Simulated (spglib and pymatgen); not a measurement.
```
CELL_PARAMETERS angstrom
      0.00000     5.30699     5.30699
      5.30699     0.00000     5.30699
      5.30699     5.30699     0.00000
ATOMIC_POSITIONS crystal
  V  0.80247 0.80247 0.19753
  V  0.05247 0.05247 0.44753
  V  0.19753 0.19753 0.80247
  V  0.44753 0.44753 0.05247
  V  0.19753 0.80247 0.80247
  V  0.44753 0.05247 0.05247
  V  0.80247 0.19753 0.19753
  V  0.05247 0.44753 0.44753
  V  0.80247 0.19753 0.80247
  V  0.05247 0.44753 0.05247
  V  0.19753 0.80247 0.19753
  V  0.44753 0.05247 0.44753
  Si 0.12500 0.62500 0.62500
  Si 0.62500 0.62500 0.12500
  Si 0.62500 0.12500 0.62500
  Si 0.62500 0.62500 0.62500
  Ni 0.75959 0.41347 0.41347
  Ni 0.83653 0.83653 0.49041
  Ni 0.41347 0.75959 0.41347
  Ni 0.83653 0.83653 0.83653
  Ni 0.41347 0.41347 0.41347
  Ni 0.83653 0.49041 0.83653
  Ni 0.41347 0.41347 0.75959
  Ni 0.49041 0.83653 0.83653
```

Q: Compute the reciprocal basis b1, b2, b3 (a_i·b_j = 2π δ_ij).

A: rows in 1/Å:
```
-0.5920   0.5920   0.5920
 0.5920  -0.5920   0.5920
 0.5920   0.5920  -0.5920
```

Zone volume 0.8298 Å⁻³.

Q: How many irreducible k-points remain of a Γ-centred 4×4×4 mesh, with time reversal?

A: 8 of 64.

The structure is the DFT-relaxed one (GGA, GGA+U or r2SCAN) of Materials Project entry mp-504625. Worked out with spglib and pymatgen to 0.01 Å.
